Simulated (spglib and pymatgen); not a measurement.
Total pair distribution g(r) of the ideal crystal, all pairs weighted alike, broadened by a Gaussian of σ = 0.08 Å:

```
r (Å)  g(r)
-----  ----
2.1    0.00
2.2    0.06
2.3    0.39
2.4    0.79
2.5    2.32
2.6    3.70
2.7    1.32
2.8    0.10
2.9    0.02
3.0    0.34
3.1    1.23
3.2    1.61
3.3    3.75
3.4    3.76
3.5    0.82
3.6    0.04
3.7    0.06
3.8    0.32
3.9    0.39
4.0    0.34
4.1    0.76
4.2    0.89
4.3    1.79
4.4    2.34
4.5    1.21
4.6    0.17
4.7    0.01
4.8    0.01
4.9    0.22
5.0    1.18
5.1    2.31
5.2    1.41
5.3    0.22
5.4    0.23
5.5    1.23
5.6    1.44
5.7    0.43
5.8    0.83
5.9    2.25
6.0    1.70
```

**Question.** Pick the candidate that matches the pair distribution.
A) SrSi3Au, I4mm (No. 107), a = b = 4.4276 Å, c = 9.9097 Å, α = β = γ = 90.00°
B) Sr(SnAu)2, P4/nmm, origin choice 1 (No. 129), a = b = 4.6879 Å, c = 11.4413 Å, α = β = γ = 90.00°
C) SrSi3Ni, I4mm (No. 107), a = b = 4.1723 Å, c = 9.7816 Å, α = β = γ = 90.00°
D) Sr(SiAu)2, I4/mmm (No. 139), a = b = 4.4328 Å, c = 10.1042 Å, α = β = γ = 90.00°

**Answer.** D, Sr(SiAu)2, I4/mmm (No. 139), a = b = 4.4328 Å, c = 10.1042 Å, α = β = γ = 90.00°

Other candidates: Sr(SnAu)2, DFT-relaxed, Materials Project mp-1078411; SrSi3Ni, DFT-relaxed, Materials Project mp-1069139; SrSi3Au, DFT-relaxed, Materials Project mp-1067925.

The structure is the DFT-relaxed one (GGA, GGA+U or r2SCAN) of Materials Project entry mp-7365. Analysis: spglib and pymatgen, 0.01 Å.
